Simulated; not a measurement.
# How many bands does the GW gap of Si3N4 (I-43d) need?

Wanted: a G0W0 gap for Si3N4 (I-43d) that is converged in bands and cutoff, or an estimate of the limit.

Main program and level: unnamed code; G0W0 on LDA, plane waves, PAW.

This is a report of a sequence of runs, with most program output left out.

### Step 1. The starting structure

The structure is cubic, space group I-43d (No. 220). Conventional cell: a = 6.475 Å, b = 6.475 Å, c = 6.475 Å, α = 90.00°, β = 90.00°, γ = 90.00°. Si has 4 N at 1.75 Å nearest. Nearest to N lie 3 Si at 1.75 Å. Farther neighbours and most contacts between anions are not listed.

As a file:

```cif
data_structure
_symmetry_space_group_name_H-M 'P 1'
_symmetry_Int_Tables_number 1
_cell_length_a 5.6073
_cell_length_b 5.6073
_cell_length_c 5.6073
_cell_angle_alpha 109.471
_cell_angle_beta 109.471
_cell_angle_gamma 109.471
_cell_volume 135.72
loop_
_atom_site_label
_atom_site_type_symbol
_atom_site_fract_x
_atom_site_fract_y
_atom_site_fract_z
_atom_site_occupancy
Si1 Si 0.25000 0.12500 0.87500 1
Si2 Si 0.87500 0.25000 0.12500 1
Si3 Si 0.75000 0.37500 0.62500 1
Si4 Si 0.62500 0.75000 0.37500 1
Si5 Si 0.12500 0.87500 0.25000 1
Si6 Si 0.37500 0.62500 0.75000 1
N7 N 0.56280 0.56280 0.56280 1
N8 N 0.43720 0.50000 0.00000 1
N9 N 0.50000 0.00000 0.93720 1
N10 N 0.00000 0.43720 0.50000 1
N11 N 0.93720 0.50000 0.00000 1
N12 N 0.06280 0.06280 0.06280 1
N13 N 0.00000 0.93720 0.50000 1
N14 N 0.50000 0.00000 0.43720 1
```

The cell and positions come from the Crystallography Open Database and are kept as given unless a step says otherwise. This is not the form that Si3N4 usually takes at ambient conditions. The default PAW set here is soft_2. Its files were made with PBE.

### Step 2. 102 empty bands, screening to 48 eV

G0W0 replaces the xc potential by the self-energy, built once from these orbitals. Only a window of levels is corrected, while the sums run over the empty bands that the input names.

input.yaml reads:

```yaml
crystal:
  lattice:
    - [-3.23735, 3.23735, 3.23735]
    - [3.23735, -3.23735, 3.23735]
    - [3.23735, 3.23735, -3.23735]
  atoms:
    - { symbol: Si, position: [0.25, 0.125, 0.875] }
    - { symbol: Si, position: [0.875, 0.25, 0.125] }
    - { symbol: Si, position: [0.75, 0.375, 0.625] }
    - { symbol: Si, position: [0.625, 0.75, 0.375] }
    - { symbol: Si, position: [0.125, 0.875, 0.25] }
    - { symbol: Si, position: [0.375, 0.625, 0.75] }
    - { symbol: "N", position: [0.5628, 0.5628, 0.5628] }
    - { symbol: "N", position: [0.4372, 0.5, 0.0] }
    - { symbol: "N", position: [0.5, 0.0, 0.9372] }
    - { symbol: "N", position: [0.0, 0.4372, 0.5] }
    - { symbol: "N", position: [0.9372, 0.5, 0.0] }
    - { symbol: "N", position: [0.0628, 0.0628, 0.0628] }
    - { symbol: "N", position: [0.0, 0.9372, 0.5] }
    - { symbol: "N", position: [0.5, 0.0, 0.4372] }
kpoints:
  mp_grid: { grid: [4, 4, 4] }
hamiltonian:
  xc: lda
scf:
  occupations: { method: fixed }
gw:
  n_empty_bands: 102
  ecut_chi: 48
  qp_bands: [v4, c4]
  qp_kpoints: band_edges
  screening: { model: contour_deformation }
```

On the command line:

```sh
dft run input.yaml --threads 3 --pin off --max-ram 92160MiB --backend cuda --events-out ev --progress --plain --runs-dir out --devices 1 --max-vram 13GiB
```

Run time: 13 s. Hardware: 1 × NVIDIA H100 80GB HBM3 (shared by 6 runs) with 3 threads of AMD EPYC 7R13 (Zen 3), shared host; peak memory 1.1 GiB; 9.1 s of CPU time.

This step gave:

```yaml
bands_summed: 134
rpa_eps_infinity_on_this_mesh_eigenvalues: 4.640, 4.640, 4.640
plane_waves_in_the_screening_matrix: 87
q_points_in_the_mesh: 64
g0w0_gap_on_the_mesh: 5.299 eV
k_of_the_valence_top: 0, 0, -0.5
k_of_the_conduction_bottom: 0.25, 0.25, -0.25
starting_gap_on_the_mesh: 3.949 eV
z_at_the_valence_top: 0.7984
z_at_the_conduction_bottom: 0.8381
least_direct_g0w0_gap_on_the_computed_points: 5.551 eV
```

The gap on the mesh goes from 3.95 eV to 5.30 eV, a correction of +1.35 eV. Between the two edge states, bare exchange in place of the xc potential would open the gap by 9.22 eV, and correlation takes back 7.87 eV.

### Step 3. 289 empty bands, screening to 96 eV

Bands and screening cutoff are moved together, since each hides the error of the other.

Edit input.yaml of step 2 so:

```diff
@@ -27,4 +27,4 @@
 gw:
-  n_empty_bands: 102
-  ecut_chi: 48
+  n_empty_bands: 289
+  ecut_chi: 96
   qp_bands: [v4, c4]
```

Wall time 22 s (1 × NVIDIA H100 80GB HBM3 (shared by 6 runs) with 3 threads); peak memory 1.4 GiB.

This step gave:

```yaml
bands_summed: 321
rpa_eps_infinity_on_this_mesh_eigenvalues: 4.559, 4.559, 4.559
plane_waves_in_the_screening_matrix: 321
q_points_in_the_mesh: 64
g0w0_gap_on_the_mesh: 5.416 eV
k_of_the_valence_top: 0, 0, -0.5
k_of_the_conduction_bottom: 0.25, 0.25, -0.25
starting_gap_on_the_mesh: 3.949 eV
z_at_the_valence_top: 0.7890
z_at_the_conduction_bottom: 0.8340
least_direct_g0w0_gap_on_the_computed_points: 5.674 eV
```

Against the run with 4×4×4 mesh, 102 empty bands, screening to 48 eV, the gap moves by +0.12 eV.

### Step 4. 623 empty bands, screening to 160 eV

Edit input.yaml of step 3 so:

```diff
@@ -27,4 +27,4 @@
 gw:
-  n_empty_bands: 289
-  ecut_chi: 96
+  n_empty_bands: 623
+  ecut_chi: 160.0
   qp_bands: [v4, c4]
```

Wall time 41 s (1 × NVIDIA H100 80GB HBM3 (shared by 6 runs) with 3 threads); peak memory 2 GiB; 60 s of CPU time.

Numbers from this step:

- bands summed: 655
- RPA ε∞ on this mesh (eigenvalues): 4.532, 4.532, 4.532
- plane waves in the screening matrix: 627
- G0W0 gap on the mesh: 5.598 eV
- k of the valence top: 0, 0, -0.5
- k of the conduction bottom: 0.25, 0.25, -0.25
- starting gap on the mesh: 3.949 eV
- least direct G0W0 gap on the computed points: 5.832 eV

Against the run with 4×4×4 mesh, 289 empty bands, screening to 96 eV, the gap moves by +0.18 eV.

### Step 5. Changing the k mesh: 2×2×2 mesh, 289 empty bands, screening to 96 eV

A second mesh at equal bands and cutoff isolates the sampling error. Bands and cutoff differ from the step before, so it is read against an earlier run that matches them.

Edit input.yaml of step 4 so:

```diff
@@ -21,3 +21,3 @@
 kpoints:
-  mp_grid: { grid: [4, 4, 4] }
+  mp_grid: { grid: [2, 2, 2] }
 hamiltonian:
@@ -27,4 +27,4 @@
 gw:
-  n_empty_bands: 623
-  ecut_chi: 160.0
+  n_empty_bands: 289
+  ecut_chi: 96
   qp_bands: [v4, c4]
```

The job ended after 9.3 s (1 × NVIDIA H100 80GB HBM3 (shared by 6 runs) with 3 threads; peak memory 1.1 GiB; 9.5 s of CPU time).

This step gave:

- bands summed: 321
- RPA ε∞ on this mesh (eigenvalues): 4.736, 4.736, 4.736
- plane waves in the screening matrix: 321
- G0W0 gap on the mesh: 5.980 eV
- k of the valence top: 0, 0, -0.5
- k of the conduction bottom: 0, 0, 0
- starting gap on the mesh: 4.461 eV
- least direct G0W0 gap on the computed points: 6.063 eV

Against the run with 4×4×4 mesh, 289 empty bands, screening to 96 eV, the gap moves by +0.56 eV, while the start moved by +0.51 eV. A band edge is found at another k point on this mesh.

### Step 6. Changing the frequency model: 4×4×4 mesh, 289 empty bands, screening to 96 eV, plasmon pole

A plasmon pole stands in for the full frequency dependence of the screening; this run shows what that costs in accuracy.

Edit input.yaml of step 5 so:

```diff
@@ -21,3 +21,3 @@
 kpoints:
-  mp_grid: { grid: [2, 2, 2] }
+  mp_grid: { grid: [4, 4, 4] }
 hamiltonian:
@@ -31,2 +31,2 @@
   qp_kpoints: band_edges
-  screening: { model: contour_deformation }
+  screening: { model: godby_needs }
```

Run time: 29 s. Hardware: 1 × NVIDIA H100 80GB HBM3 (shared by 6 runs) with 3 threads; peak memory 1.8 GiB; 36 s of CPU time.

Numbers from this step:

```yaml
bands_summed: 321
plasmon_pole_fit_frequency: 25.50 eV
rpa_eps_infinity_on_this_mesh_eigenvalues: 4.559, 4.559, 4.559
plane_waves_in_the_screening_matrix: 321
g0w0_gap_on_the_mesh: 5.391 eV
k_of_the_valence_top: 0, 0, -0.5
k_of_the_conduction_bottom: 0.25, 0.25, -0.25
starting_gap_on_the_mesh: 3.949 eV
least_direct_g0w0_gap_on_the_computed_points: 5.652 eV
```

Against the run with 4×4×4 mesh, 289 empty bands, screening to 96 eV, the gap moves by −0.03 eV.

### Step 7. Changing the files: 4×4×4 mesh, 289 empty bands, screening to 96 eV, hard PAW files

Other atomic data (hard PAW) test the pseudisation: the cutoff goes from 420 to 870 eV, with the same valence electrons.

Edit input.yaml of step 6 so:

```diff
@@ -24,2 +24,3 @@
   xc: lda
+  pseudopotentials: { kind: paw, source: dft }
 scf:
@@ -31,2 +32,2 @@
   qp_kpoints: band_edges
-  screening: { model: godby_needs }
+  screening: { model: contour_deformation }
```

It took 23 s on 1 × NVIDIA H100 80GB HBM3 (shared by 6 runs) with 3 threads; peak memory 1.8 GiB; 28 s of CPU time.

Numbers from this step:

```yaml
bands_summed: 321
rpa_eps_infinity_on_this_mesh_eigenvalues: 4.557, 4.557, 4.557
plane_waves_in_the_screening_matrix: 321
g0w0_gap_on_the_mesh: 5.415 eV
k_of_the_valence_top: 0, 0, -0.5
k_of_the_conduction_bottom: 0.25, 0.25, -0.25
starting_gap_on_the_mesh: 3.942 eV
least_direct_g0w0_gap_on_the_computed_points: 5.681 eV
```

Against the run with 4×4×4 mesh, 289 empty bands, screening to 96 eV, the gap moves by −0.002 eV.

### Step 8. The runs together

Times are wall times on 1 × NVIDIA H100 80GB HBM3 (shared by 6 runs) with 3 threads of AMD EPYC 7R13 (Zen 3), shared host, good to a factor of about two.

```
 mesh        files            frequency  bands summed  cutoff (eV)  start (eV)  G0W0 (eV)   time  host memory (GiB)
4×4×4  default PAW  contour deformation           134           48       3.949      5.299   13 s                1.1
4×4×4  default PAW  contour deformation           321           96       3.949      5.416   22 s                1.4
4×4×4  default PAW  contour deformation           655          160       3.949      5.598   41 s                2.0
2×2×2  default PAW  contour deformation           321           96       4.461      5.980  9.3 s                1.1
4×4×4  default PAW         plasmon pole           321           96       3.949      5.391   29 s                1.8
4×4×4     hard PAW  contour deformation           321           96       3.942      5.415   23 s                1.8
```

The parts of the quasiparticle energy at the two band edges (eV; QP = start + Σx + Σc − Vxc):

```csv
run,edge,start,Σx,Σc,Vxc,Z,QP
134 bands,valence top,9.04,-21.80,3.91,-17.94,0.80,9.09
134 bands,conduction bottom,12.99,-6.77,-3.96,-12.13,0.84,14.39
321 bands,valence top,9.04,-21.80,3.44,-17.94,0.79,8.62
321 bands,conduction bottom,12.99,-6.77,-4.32,-12.13,0.83,14.03
655 bands,valence top,9.04,-21.80,3.12,-17.94,0.78,8.30
655 bands,conduction bottom,12.99,-6.77,-4.45,-12.13,0.83,13.90
```

### Step 9. Results

* 134 bands, 48 eV: 5.299 eV
* 321 bands, 96 eV: 5.416 eV
* 655 bands, 160 eV: 5.598 eV
* estimated limit in bands and cutoff: 5.77 eV
* mesh and start: 4×4×4, LDA

A line in one over the bands through the two highest rungs gives 5.77 eV, +0.17 eV from the top rung; the pair below gives 5.50 eV, so the estimate is still climbing. The rungs stand 0.47 eV (134 bands), 0.36 eV (321 bands) and 0.17 eV (655 bands) from it. From 134 to 655 bands the gap moves by +0.30 eV while the time grows 3.2-fold. Σc changes by −0.79 eV at the valence top and −0.49 eV at the conduction bottom, so the levels themselves move more than the gap between them. On the 2×2×2 mesh in place of 4×4×4 the gap differs by +0.56 eV, of which +0.51 eV is already in the start. The plasmon-pole model gives −0.03 eV against contour deformation, 2 % of the correction, and saved no time in this program. Hard PAW files move the gap by −0.002 eV at equal bands and cutoff, −0.01 eV of it in the start. The 4×4×4 mesh misses a band edge: over a band path and the mesh of a run apart the LDA gap is 3.92 eV, so the G0W0 gap over the zone may lie about 0.03 eV below its value on the mesh.

[Paths, hosts, dates, memory and timing lines, banners, echoed tables and standing remarks are left out of the program output.]

[Logs are printed without paths, hosts, clocks, repeated set-up lines and the standing remarks that a program may print on its own settings, such as how far it seeks lower states.]

[Runs of the session that timed out or met a known fault of the program may be left out.]

[Cells called generated may have been cut or substituted from an entry of the Crystallography Open Database or the Materials Project.]

[Hosts, paths, dates, database ids (printed as entryN), source tags and the programs' standing remarks are cut or masked in the printed files.]
